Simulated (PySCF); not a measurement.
Gas-phase reaction: 3 BH₂F + B₂O₂ ⇌ BF(OH)₂ + 4 BH + 2 F

Method: PySCF energies (xtb for GFN2) plus ideal-gas RRHO corrections (1 bar). † marks an energy on the PBE0/def2-TZVP geometry and frequencies; other levels use their own. MP2 freezes the core. 6-31G* has spherical d functions here. Open shells (unrestricted): F (multiplicity 2, electronic degeneracy 6); the rest are closed-shell singlets. GFN2 has no spin-polarisation term. Spin-orbit splitting is ignored; it lowers the true energy and changes the entropy of F. BH₂F, BF(OH)₂: computed as isolated molecules; such fragments, hydroxides, amides, oligomers or adducts are transient or little studied in the gas. MP2 isn't extrapolated to the basis-set limit; its ΔH°(298 K) is 2430.5 kJ in def2-SVP and 2394.8 kJ in def2-TZVPP. The harmonic model lacks anharmonicity and excited electronic states, which grow with temperature; levels with a mode under 35 cm⁻¹ are left out. Internal rotation in BF(OH)₂ is treated as a harmonic vibration of one conformer, which makes the entropy rough.

| level | ΔE electronic, kJ | ΔH°(298 K), kJ | ΔS°(298 K), J/K | ΔG°(1400 K), kJ |
|---|---|---|---|---|
| BLYP/def2-TZVP† | 2408 | 2364 | 369 | 1815 |
| GFN2-xTB | 2676 | 2640 | 363 | 2103 |
| HF/6-31G* | 1996 | 1947 | 370 | 1394 |
| MP2/def2-SVP† | 2475 | 2431 | 369 | 1881 |
| PBE/def2-TZVP† | 2466 | 2421 | 369 | 1872 |
| PBE0/def2-QZVP† | 2379 | 2334 | 369 | 1785 |
| PBE0/def2-SVP† | 2439 | 2394 | 369 | 1845 |
| PBE0/def2-TZVP | 2382 | 2338 | 369 | 1788 |
ΔH° is lowest at HF/6-31G* and highest at GFN2-xTB. No reference value is set beside these.
